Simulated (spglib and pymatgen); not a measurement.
## Nb3Al2Mo3 in R32

Space group R32, hexagonal axes (No. 155); a = b = 7.2210 Å, c = 8.7899 Å, α = β = 90.00°, γ = 120.00°

| atom | site | symmetry | x | y | z |
|---|---|---|---|---|---|
| Al | 6c | 3. | 0.0000 | 0.0000 | 0.2481 |
| Nb | 9e | .2 | 0.2538 | 0.2538 | 0.5000 |
| Mo | 9d | .2 | 0.0000 | 0.2497 | 0.0000 |

Problem. Describe the stacking of atomic layers parallel to (110) and the surface mesh of an ideal cut.

Solution. Surface mesh 5.096 Å × 7.192 Å, angle 90.3°, area 36.65 Å². The stacking repeats (up to a lateral shift) every 3.610 Å. Layers (atoms within 0.1 Å grouped), per mesh:

| layer | height (Å) | atoms | gap to next (Å) |
|---|---|---|---|
| 1 | 0.00 | Al2 | 0.90 |
| 2 | 0.90 | Mo2 | 0.92 |
| 3 | 1.82 | Mo Nb | 0.87 |
| 4 | 2.69 | Nb2 | 0.92 |

Structure: Materials Project mp-1220636, relaxed with DFT. Worked out with spglib and pymatgen to 0.01 Å.
